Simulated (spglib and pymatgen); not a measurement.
Space group R-3m, hexagonal axes (No. 166); a = b = 3.8212 Å, c = 18.7710 Å, α = β = 90.00°, γ = 120.00°

```tsv
atom	site	symmetry	x	y	z
Ba	3a	-3m	0.0000	0.0000	0.0000
Sr	3b	-3m	0.0000	0.0000	0.5000
O	6c	3m	0.0000	0.0000	0.2445
```

Problem. Generate every atomic position in the conventional cell.

Solution. 12 atoms, in fractional coordinates:

| atom | x | y | z |
|---|---|---|---|
| Ba | 0.0000 | 0.0000 | 0.0000 |
| Ba | 0.3333 | 0.6667 | 0.6667 |
| Ba | 0.6667 | 0.3333 | 0.3333 |
| Sr | 0.0000 | 0.0000 | 0.5000 |
| Sr | 0.3333 | 0.6667 | 0.1667 |
| Sr | 0.6667 | 0.3333 | 0.8333 |
| O | 0.0000 | 0.0000 | 0.2445 |
| O | 0.0000 | 0.0000 | 0.7555 |
| O | 0.3333 | 0.6667 | 0.4222 |
| O | 0.3333 | 0.6667 | 0.9112 |
| O | 0.6667 | 0.3333 | 0.0888 |
| O | 0.6667 | 0.3333 | 0.5778 |

Structure: Materials Project mp-1227311, relaxed with DFT. By spglib and pymatgen, symprec 0.01 Å.
